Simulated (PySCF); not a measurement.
Gas-phase reaction: 3 SiF2 + SiH4 + F2 ⇌ 4 SiHF2

Computed with PySCF and rigid-rotor harmonic-oscillator thermochemistry at 1 bar. † marks an energy on the PBE0/def2-TZVP geometry and frequencies. MP2 freezes the core. Open shells (unrestricted): SiHF2 (multiplicity 2); the rest are closed-shell singlets. SiHF2: computed as isolated molecules; such fragments, hydroxides, amides, oligomers or adducts are transient or little studied in the gas. MP2 isn't extrapolated to the basis-set limit; its ΔH°(298 K) is -495.0 kJ in def2-SVP and -558.8 kJ in def2-TZVPP. The harmonic model lacks anharmonicity and excited electronic states, which grow with temperature; levels with a mode under 35 cm⁻¹ are left out.

ΔH° and ΔS° at 298 K: BLYP/def2-TZVP† -435 kJ, -89 J/K; HF/def2-TZVP† -722 kJ, -89 J/K; MP2/def2-SVP† -495 kJ, -89 J/K; MP2/def2-TZVPP† -559 kJ, -89 J/K.

### Question
With the heat capacities included, give log10 K (1 bar) at 500, 1200, 1400, 1800, 2000 K from BLYP/def2-TZVP†, HF/def2-TZVP†, MP2/def2-SVP†, MP2/def2-TZVPP†.

### Answer
| T (K) | BLYP/def2-TZVP† | HF/def2-TZVP† | MP2/def2-SVP† | MP2/def2-TZVPP† |
|---|---|---|---|---|
| 500 | 40.8 | 70.7 | 47.1 | 53.7 |
| 1200 | 14.4 | 26.9 | 17.1 | 19.8 |
| 1400 | 11.8 | 22.5 | 14.0 | 16.4 |
| 1800 | 8.3 | 16.6 | 10.0 | 11.9 |
| 2000 | 7.1 | 14.6 | 8.6 | 10.3 |
